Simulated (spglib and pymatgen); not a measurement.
Space group P4/mbm (No. 127); a = 5.954 Å, b = 5.954 Å, c = 3.256 Å, α = 90.00°, β = 90.00°, γ = 90.00°

```json
[
 {"atom": "Nb", "site": "4h", "symmetry": "m.2m", "x": "0.3191", "y": "0.1809", "z": "0.5000"},
 {"atom": "Cr", "site": "2a", "symmetry": "4/m..", "x": "0.0000", "y": "0.0000", "z": "0.0000"},
 {"atom": "B", "site": "4g", "symmetry": "m.2m", "x": "0.1100", "y": "0.3900", "z": "0.0000"}
]
```

All Nb atoms are moved by 0.15 Å along [001], the rest is kept.

### Question
Give the symmetry of the changed crystal and its independent sites.

### Answer
Tetragonal, point group 4mm (order 8, from 16), Pearson symbol tP10. (No energy is implied.) Sites in one of the equivalent settings:

Space group P4bm (No. 100); a = b = 5.9541 Å, c = 3.2563 Å, α = β = γ = 90.00°

```json
[
 {"atom": "Nb", "site": "4c", "symmetry": "..m", "x": "0.3191", "y": "0.1809", "z": "0.5461"},
 {"atom": "Cr", "site": "2a", "symmetry": "4..", "x": "0.0000", "y": "0.0000", "z": "0.0000"},
 {"atom": "B", "site": "4c", "symmetry": "..m", "x": "0.1100", "y": "0.3900", "z": "0.0000"}
]
```

The structure is the DFT-relaxed one (GGA, GGA+U or r2SCAN) of Materials Project entry mp-1079560. By spglib and pymatgen, symprec 0.01 Å.
